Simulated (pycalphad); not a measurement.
Computed with pycalphad from the COST 507 light-alloy database (1999), at 1 atm. The database dates from 1999; later assessments differ in places, in temperatures and in the compounds included. Kinetics are ignored, which matters at the lower temperatures.

Molar enthalpy of Mn-27Al (at.%) in equilibrium (SER reference):

```
T (K)  H (kJ/mol)   phases
-----  ----------  -------
2200        75.96   LIQUID
2100        71.60   LIQUID
2000        67.24   LIQUID
1900        62.88   LIQUID
1800        58.52   LIQUID
1700        54.16   LIQUID
1650        51.98   LIQUID
1600        49.80   LIQUID
1550        30.54   BCC_A2
1500        28.42   BCC_A2
1400        24.26   BCC_A2
1300        20.21   BCC_A2
1200        10.66  CUB_A13
1100         7.01  CUB_A13
1000         3.43  CUB_A13
900         -0.08  CUB_A13
800         -3.47  CUB_A13
700         -6.72  CUB_A13
600         -9.84  CUB_A13
500        -12.83  CUB_A13
```

Cooling from 1600 K to 1550 K, across the freezing range, releases 19.3 kJ/mol, or 406 J/g. The slope is 44 J/(mol K) in the liquid and 42 J/(mol K) just below the solidus, where it includes any heat of precipitation. Liquidus 1572 K, solidus 1565 K. Changes were sought between steps of 50 K, so a narrower field can be missed.

BCC_A2 is bcc; CUB_A13 is β-Mn.
